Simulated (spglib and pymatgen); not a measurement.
Space group P6₃/mmc (No. 194); a = b = 3.7307 Å, c = 7.2394 Å, α = β = 90.00°, γ = 120.00°

| atom | site | symmetry | x | y | z |
|---|---|---|---|---|---|
| Zr | 2a | -3m. | 0.0000 | 0.0000 | 0.0000 |
| Be | 2c | -6m2 | 0.3333 | 0.6667 | 0.2500 |
| Si | 2d | -6m2 | 0.6667 | 0.3333 | 0.2500 |

What layers does a cut along (101) meet, and what is the surface unit cell?

Surface mesh 3.731 Å × 8.144 Å, angle 103.2°, area 29.58 Å². The stacking repeats (up to a lateral shift) every 2.950 Å. Layers (atoms within 0.1 Å grouped), per mesh:

| layer | height (Å) | atoms | gap to next (Å) |
|---|---|---|---|
| 1 | 0.00 | Si | 0.25 |
| 2 | 0.25 | Zr | 0.25 |
| 3 | 0.49 | Si | 0.98 |
| 4 | 1.48 | Be | 0.25 |
| 5 | 1.72 | Zr | 0.25 |
| 6 | 1.97 | Be | 0.98 |

The structure is the DFT-relaxed one (GGA, GGA+U or r2SCAN) of Materials Project entry mp-10200. (spglib and pymatgen; tolerance 0.01 Å.)
